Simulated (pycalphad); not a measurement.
All values are pycalphad results on the COST 507 light-alloy database (1999) (1 atm), not direct measurements. The data set is of 1999 and partly superseded. Amounts are mole fractions of atoms.

### Question
Give the equilibrium state of Mg-14.32Al-0.28Mn (at.%) at 770 K.

### Answer
hcp, fraction 0.622, with 7.6 Al, <0.01 Mn at.%; liquid, fraction 0.368, with 24.0 Al, 0.01 Mn at.%; AL11MN4, fraction 0.010, with 73.3 Al, 26.7 Mn at.%.

### Question
Give the equilibrium state of Mg-14.32Al-0.28Mn (at.%) at 850 K.

### Answer
liquid, fraction 0.995, with 14.1 Al, 0.06 Mn at.%; AL8MN5_D810, fraction 0.005, with 57.3 Al, 42.7 Mn at.%.

Database names, with the compositions (at.%) that they take in these runs: AL8MN5_D810: Al 54-57 Mn 43-46; AL11MN4: Al 73 Mn 27.
